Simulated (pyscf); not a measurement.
This saddle point was located with ωB97X-D3(BJ)/def2-SVP in PySCF.

```
C
C 1 1.3451
H 2 1.0968 1 122.98
H 1 1.0972 2 119.50 3 0.92
H 2 1.0974 3 116.30 1 -179.89
H 1 1.3781 4 117.52 2 -128.31
F 6 1.1846 1 142.83 4 -105.87
B 6 1.5440 7 71.01 1 0.05
F 8 1.3499 6 119.03 7 -86.27
H 8 1.2090 9 119.19 7 -124.09
```

Surface: singlet, charge 0. Lowest wavenumbers (cm⁻¹): 1280i, 83, 233, 325, 410.

What reaction is this the transition state of?

F–BH–F + H₂C=CH₂ ⇌ HF + H₂C=CH–BH–F, a four-centre exchange read from left to right: B–F, C–H broken and F–H, B–C formed. At CCSD(T)/def2-TZVPP + ΔMP2(QZVPP) it lies +226.5 kJ/mol from the left side and +95.1 kJ/mol from the right (each side as separated species at their lowest minima found). The same reactants have a lower exit, to H₃C–CH₂–B(F)–F (barrier +97.4 kJ/mol at ωB97M-D3(BJ), against +218.9 kJ/mol here). This is the saddle that the search found; another between the same sides may lie lower. The CCSD(T) − MP2 part came from the unnamed code, without density fitting, on the same reference.
